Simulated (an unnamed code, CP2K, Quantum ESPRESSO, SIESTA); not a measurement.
## Code comparison for BAs (P1, 2 atoms in the cell)

Relaxation of cell and atoms.

```
BAs
1.0
    0.00000     2.40963     2.40963
    2.40963     0.00000     2.40963
    2.40963     2.40963     0.00000
B As
1 1
Direct
  0.25612   0.24935   0.24682
  0.99388   0.00064   0.00318
```

Shared settings, as the unnamed code writes them: kpoints.mp_grid.grid = 9 9 9; scf.occupations.method = fixed. Potentials and cutoffs stand in the table.

| code | model | final volume (Å³/atom) | gap on the mesh (eV) | cutoff |
|---|---|---|---|---|
| CP2K | PBE, GPW, DZVP-MOLOPT-SR-GTH basis, GTH-PBE potentials (GTH_POTENTIALS) | 14.01 | 1.318 | grid 400 Ry |
| unnamed code | PBE, PAW files | 13.90 | 1.257 | default |
| Quantum ESPRESSO | PBE, GBRV 1.5 ultrasoft (PBE) pseudopotentials | 13.99 | 1.259 | 40 Ry |
| SIESTA | GGA PBE, numerical atomic orbitals TZP, PseudoDojo PBE standard norm-conserving potentials (rewritten from UPF to PSML) | 14.09 | 1.480 | grid 400 Ry |

Gaps are read on the mesh.

The spread over the programs that give each value: final volume within 0.19 Å³/atom; gap on the mesh within 0.223 eV.

CP2K and SIESTA use small atom-centred bases, whose incompleteness enters pressures, forces and empty levels differently from a plane-wave cutoff. The programs treat the finite-basis stress differently while the cell relaxes: the unnamed code adds an estimate of it.

The starting cell comes from a database of computed structures (which also holds hypothetical and non-ambient phases and stackings), without a prior relaxation at this level. Its atoms were displaced at random from the sites of space group no. 216.

Keys are those of the unnamed code.
